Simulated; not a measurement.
H$_{8}$Al$_{2}$N$_{2}$O$_{4}$, singlet, geometry from GFN2-xTB (such geometries of metal compounds can be far from the true shape); BLYP/STO-3G.

Here is a job for the program.
Input for the program:
```yaml
crystal:
  periodic: [false, false, false]
  atoms:
    - {symbol: Al, position_ang: [1.36196461, -0.00488473, -0.04198083]}
    - {symbol: Al, position_ang: [-1.36693823, -0.00850440, 0.01731256]}
    - {symbol: N, position_ang: [-0.00283699, 1.39119587, 0.06100261]}
    - {symbol: H, position_ang: [-0.02111642, 2.04014381, -0.71748061]}
    - {symbol: H, position_ang: [0.01536979, 1.94741245, 0.90823164]}
    - {symbol: O, position_ang: [2.16104546, -0.06305349, 1.39669548]}
    - {symbol: H, position_ang: [2.59543905, -0.08984702, 2.23184047]}
    - {symbol: O, position_ang: [2.07246504, 0.05678424, -1.52625376]}
    - {symbol: H, position_ang: [2.43670634, 0.09310280, -2.39395868]}
    - {symbol: N, position_ang: [-0.00159505, -1.40587905, -0.05910279]}
    - {symbol: H, position_ang: [-0.01806094, -1.98486563, -0.89104768]}
    - {symbol: H, position_ang: [0.01563165, -2.03369887, 0.73660475]}
    - {symbol: O, position_ang: [-2.10070110, -0.07433197, 1.49004534]}
    - {symbol: H, position_ang: [-2.50307749, -0.11118945, 2.34069957]}
    - {symbol: O, position_ang: [-2.14406556, 0.05650721, -1.43308590]}
    - {symbol: H, position_ang: [-2.54077975, 0.10535261, -2.28581385]}
basis:
  gaussian:
    orbitals: STO-3G
hamiltonian:
  xc: blyp
accuracy: high
```

What the program printed (banner, timings and long lists left out):

```
Functional definition: BLYP
1316 factors; integrals over basis functions are off by at most 3.7e-9 eV
mean field evaluation 1: about -24168.6868 eV, gradient 5.4e1 eV
mean field evaluation 2: about -24165.2146 eV, gradient 6.5e1 eV
mean field evaluation 4: about -24177.0599 eV, gradient 3.2e0 eV
mean field evaluation 8: about -24176.9549 eV, gradient 7.5e-2 eV
mean field evaluation 16: about -24176.9549 eV, gradient 1.0e-6 eV
mean field -24176.95492224 eV, -888.4867056638 hartree, gradient 9.9e-9 eV, S^2 0.000000; 0 other end points of the search recorded, 0 dependent functions left out
reference -24176.95498904 eV, -888.4867081184 hartree; 40, 40 occupied and 16, 16 virtual orbitals, 1316 factors
Total energy: -24176.95498904 eV, -888.4867081184 hartree
```
